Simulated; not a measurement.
# Lattice dynamics of GeN (built on the sites of a database entry of GeP), part 2 of 2

Task: relax GeN (built on the sites of a database entry of GeP), then find its harmonic phonons.

DFT PBEsol, scalar-relativistic, plane waves, PAW.

So far. Step 4 (Tight relaxation): The forces vanish by symmetry and the pressure is 0.001 GPa, within the tolerances set. The cell now holds 13.20 Å³/atom. Step 5 (Zone-centre response): Before it was imposed, the acoustic sum rule was missed by 6.5e-6 eV/Å². Small misses are needed for a sound result but don't prove that mesh and cutoff are converged. The lowest optical mode is real, 340 cm⁻¹. The relaxed cell has a = 4.727 Å (conventional setting).

The structure was built from a prototype and need not be the compound's stable phase.

## (6) The dispersion (continued)

Second derivatives of the energy by pair, one row for each kind of neighbour of each atom listed. Each entry sums the pair over the periodic images of the supercell that the q mesh stands for, and in a polar crystal it holds the long-range dipole part too. Force constants by pair, by row:

```
atom  neighbour  distance (Å)  third of the trace (eV/Å²)  along the pair's line (eV/Å²)
 Ge1     itself             0                       7.132                              –
 Ge1          N         2.047                      -1.558                         -3.572
 Ge1         Ge         3.342                     -0.1037                        -0.5177
 Ge1          N         3.919                      0.1245                        -0.1051
 Ge1         Ge         4.727                     -0.0354                         0.0401
 Ge1          N         5.151                     -0.0437                        -0.1325
 Ge1         Ge         5.789                     -0.0047                         0.0418
 Ge1          N          6.14                      0.0053                        -0.0166
 Ge1          N          6.14                      0.0395                        -0.0414
  N2     itself             0                      0.4123                              –
  N2         Ge         2.047                      -1.558                         -3.572
  N2          N         3.342                      0.3962                          1.606
  N2         Ge         3.919                      0.1245                        -0.1051
  N2          N         4.727                      0.1294                        -0.1149
  N2         Ge         5.151                     -0.0437                        -0.1325
  N2          N         5.789                     -0.0872                        -0.0591
  N2         Ge          6.14                      0.0053                        -0.0166
  N2         Ge          6.14                      0.0395                        -0.0414
```

Symmetry leaves 8 wavevectors to solve. The lowest mode among them, the acoustic zeros apart, lies at q = (0, 0, -0.5) and is imaginary, 388.4i cm⁻¹, so the energy falls along it.

## (7) Another isotope, element Ge, natural mass 72.63 amu

An isotope changes the mass and not the force constants, so no new electronic calculation is needed; the shifts show which modes move this element.

The same force constants with the mass of Ge changed from 72.630 to 75.921 u (phonopy, no LO-TO term). Both lists are sorted by frequency; levels can cross, so a row need not hold one and the same mode. Modes under 3 cm⁻¹ are left out. Isotope shifts, by row:

```
          q  rank  natural mass (cm⁻¹)  changed mass (cm⁻¹)
      0 0 0     4                339.8                338.6
      0 0 0     5                339.8                338.6
      0 0 0     6                339.8                338.6
   0 0 0.25     1                 -231               -230.3
   0 0 0.25     2                36.12                35.45
   0 0 0.25     3                36.12                35.45
   0 0 0.25     4                209.7                205.7
   0 0 0.25     5                  363                361.7
   0 0 0.25     6                  363                361.7
   0 0 -0.5     1               -388.4               -388.2
   0 0 -0.5     2                53.31                52.31
   0 0 -0.5     3                53.31                52.31
   0 0 -0.5     4                  205                200.6
   0 0 -0.5     5                352.7                351.6
   0 0 -0.5     6                352.7                351.6
0 0.25 0.25     1                 -135               -134.7
0 0.25 0.25     2               -80.75                -79.5
0 0.25 0.25     3               -80.75                -79.5
0 0.25 0.25     4                146.8                143.9
0 0.25 0.25     5                321.3                319.2
0 0.25 0.25     6                321.3                319.2
```

A mode of this element alone would shift by -2.19 %. The highest zone-centre frequency without the field goes from 339.8 to 338.6 cm⁻¹ (-0.4 %). The product of the frequency ratios over all optical modes at Γ is 0.990; the product rule, (m/m′)^(3k/2) (M′/M)^(3/2) with k = 1 such atoms and M the mass of the cell, gives 0.990.

## (8) Isotope substitution, element N, natural mass 14.007 amu

The same for N, from 14.01 to 15.00 u.

The same force constants with the mass of N changed from 14.007 to 15.000 u (phonopy, no LO-TO term). Both lists are sorted by frequency; levels can cross, so a row need not hold one and the same mode. Modes under 3 cm⁻¹ are left out. Isotope shifts, by row:

```
          q  rank  natural mass (cm⁻¹)  changed mass (cm⁻¹)
      0 0 0     4                339.8                330.2
      0 0 0     5                339.8                330.2
      0 0 0     6                339.8                330.2
   0 0 0.25     1                 -231               -224.2
   0 0 0.25     2                36.12                35.91
   0 0 0.25     3                36.12                35.91
   0 0 0.25     4                209.7                208.8
   0 0 0.25     5                  363                352.8
   0 0 0.25     6                  363                352.8
   0 0 -0.5     1               -388.4               -375.5
   0 0 -0.5     2                53.31                53.03
   0 0 -0.5     3                53.31                53.03
   0 0 -0.5     4                  205                204.9
   0 0 -0.5     5                352.7                342.6
   0 0 -0.5     6                352.7                342.6
0 0.25 0.25     1                 -135               -130.9
0 0.25 0.25     2               -80.75                -79.9
0 0.25 0.25     3               -80.75                -79.9
0 0.25 0.25     4                146.8                146.3
0 0.25 0.25     5                321.3                313.8
0 0.25 0.25     6                321.3                313.8
```

A mode of this element alone would shift by -3.37 %. The highest zone-centre frequency without the field goes from 339.8 to 330.2 cm⁻¹ (-2.8 %). The product of the frequency ratios over all optical modes at Γ is 0.918; the product rule, (m/m′)^(3k/2) (M′/M)^(3/2) with k = 1 such atoms and M the mass of the cell, gives 0.918.

## (9) Summary of results

| Property | Result |
| --- | --- |
| space group after relaxation (within 0.01 Å) | F-43m |
| volume per atom | 13.2 Å³ |
| electronic character | no gap on this mesh |
| highest optical mode at the zone centre (no LO-TO term) | 340 cm⁻¹ |
| lowest optical zone-centre mode | 340 cm⁻¹ |
| lowest mode on the q mesh (acoustic modes at Γ apart) | -388 cm⁻¹ |
| highest frequency on the path or at a solved wavevector | 367 cm⁻¹ |
| imaginary modes on the 4×4×4 q mesh | yes |

**Reading.** Modes are clearly imaginary (beyond 10i cm⁻¹) at 7 of the 8 irreducible wavevectors, most at q = (0, 0, -0.5) (388.4i cm⁻¹), so this structure is not a minimum of the energy. The optical modes at Γ form one degenerate level at 340 cm⁻¹. The highest mode in this list at Γ, 339.8 cm⁻¹, is mostly motion of N (84 % of the kinetic energy). Where the functional closes the gap at Γ, the partly filled states at that one point of a Γ-centred mesh soften the zone-centre modes by up to a few per cent. With no gap, or one that is small against the smearing, the frequencies hang on the k mesh and the smearing, most of all near Kohn anomalies. The phonon runs are without spin polarisation, although the cell has an odd electron count. A phonon run warned that its eigensolver left some bands unconverged in a pass. The starting cell was built on a prototype and not taken from a measurement, so the phase need not exist. These are harmonic frequencies at zero temperature: anharmonic shifts, linewidths and thermal expansion are left out.

Measured cost of this study's runs, whether or not they are used above (PBEsol, GeN, cutoff 420 eV), all on 4 threads of Arm Neoverse V1, shared host:

| run | atoms | k-mesh | q-mesh | runs | wall time |
| --- | --- | --- | --- | --- | --- |
| SCF | 2 | 6×6×6 | – | 1 | 0.59 s |
| cell relaxation | 2 | 6×6×6 | – | 1 | 1.9 s |
| cell relaxation | 2 | 14×14×14 | – | 1 | 6.9 s |
| cell relaxation | 2 | 16×16×16 | – | 1 | 8.2 s |
| DFPT phonons | 2 | 16×16×16 | – | 1 | 11 s |
| DFPT phonons | 2 | 16×16×16 | 4×4×4 | 1 | 5.2 min |
| SCF | 4 | 15×15×14 | – | 6 | 27 to 38 s each |
| SCF | 8 | 8×8×8 | – | 6 | 7.2 to 8 s each |
| cell relaxation | 8 | 8×8×8 | – | 2 | 32 s to 3.3 min each |
| DFPT phonons | 8 | 8×8×8 | – | 1 | 7.4 min |

[Logs are printed without paths, hosts, clocks, repeated set-up lines and the standing remarks that a program may print on its own settings, such as how far it seeks lower states.]

[Hosts, paths, dates, database ids (printed as entryN), source tags and the programs' standing remarks are cut or masked in the printed files.]
